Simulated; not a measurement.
Starting geometry of a relaxation: Al2(mu-OMe)2H4 (intended: bonds 4 Al–H, 4 Al–O, 6 C–H, 2 C–O), torsions set: Al1-O3-C4-H5 = 90 deg, Al1-O10-C11-H12 = 60 deg.

```xyz
16

Al     1.3758    -0.2135    -0.0169
Al    -1.3412     0.2117    -0.0557
O      0.2036     1.2017     0.0428
C      0.4225     2.5936     0.2012
H      0.5530     3.0562    -0.7792
H     -0.4306     3.0540     0.7017
H      1.3192     2.7577     0.8014
H      2.1026    -0.3368     1.3380
H      2.0714    -0.3023    -1.3929
O     -0.1719    -1.2035    -0.0528
C     -0.4457    -2.5927    -0.1395
H      0.0073    -3.1043     0.7131
H     -1.5225    -2.7600    -0.1294
H     -0.0317    -2.9979    -1.0626
H     -2.1124     0.2956     1.2789
H     -1.9991     0.3400    -1.4486
```
Charge 0, spin multiplicity 1.

Question: What does the optimisation end at, by PBE/def2-TZVP, restricted as run?

Answer: After 25 energy evaluations the energy has fallen by 3.95 kcal/mol and the intended bonds are there. The end point (C2h): minimum. The set torsions now read 108, 108°.

Final geometry:
```xyz
16

Al     1.3982    -0.2209    -0.0452
Al    -1.3980     0.2206     0.0451
O      0.1829     1.1919    -0.1666
C      0.4108     2.5611     0.1973
H      0.4774     3.1794    -0.7094
H     -0.4153     2.9237     0.8268
H      1.3480     2.6462     0.7669
H      2.2590    -0.0271     1.2868
H      2.0736    -0.6558    -1.4263
O     -0.1827    -1.1922     0.1658
C     -0.4110    -2.5615    -0.1976
H     -0.4818    -3.1788     0.7096
H     -1.3463    -2.6458    -0.7707
H      0.4171    -2.9257    -0.8236
H     -2.0718     0.6565     1.4267
H     -2.2599     0.0281    -1.2863
```

Bonds are judged by distance (1.2 times the sum of covalent radii, 1.32 for bridging hydrogen, 1.5 where pieces are held stiffly; atoms across a flat four-ring of two O, N, S or halogen bridges, and doubly bridged s-block atoms, are not joined).
